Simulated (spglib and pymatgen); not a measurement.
## Ba3ErIrRuO9 in P6₃mc

```cif
data_Ba6Er2Ir2O18Ru2
_chemical_formula_sum 'Ba6 Er2 Ru2 Ir2 O18'
_space_group_name_H-M_alt 'P63mc'
_space_group_IT_number 186
_space_group_name_Hall 'P 6c -2c'
_cell_length_a 5.94764
_cell_length_b 5.94764
_cell_length_c 14.61174
_cell_angle_alpha 90.000
_cell_angle_beta 90.000
_cell_angle_gamma 120.000
loop_
_atom_site_label
_atom_site_type_symbol
_atom_site_symmetry_multiplicity
_atom_site_Wyckoff_symbol
_atom_site_fract_x
_atom_site_fract_y
_atom_site_fract_z
_atom_site_occupancy
Ba1 Ba 2 a 0.00000 0.00000 0.24990 1
Ba2 Ba 2 b 0.66667 0.33333 0.09170 1
Ba3 Ba 2 b 0.66667 0.33333 0.40590 1
Er1 Er 2 a 0.00000 0.00000 0.49910 1
Ru1 Ru 2 b 0.33333 0.66667 0.16230 1
Ir1 Ir 2 b 0.33333 0.66667 0.33650 1
O1 O 6 c 0.02110 0.51055 0.24910 1
O2 O 6 c 0.17525 0.35050 0.08730 1
O3 O 6 c 0.17575 0.35150 0.41510 1
```

Question: Decompose the zone-centre vibrations into irreducible representations and say which are IR or Raman active.

Answer: Point group 6mm, 30 atoms in the primitive cell, 90 modes. Γ = 12A1 + 3A2 + 12B1 + 3B2 + 15E1 + 15E2. Acoustic: A1 + E1. IR active: 11A1 + 14E1. Raman active: 11A1 + 14E1 + 15E2. Silent: 3A2 + 12B1 + 3B2. (Labels as in phonopy's character tables, standard setting.)

The structure is the DFT-relaxed one (GGA, GGA+U or r2SCAN) of Materials Project entry mp-1228390. By spglib and pymatgen, symprec 0.01 Å.
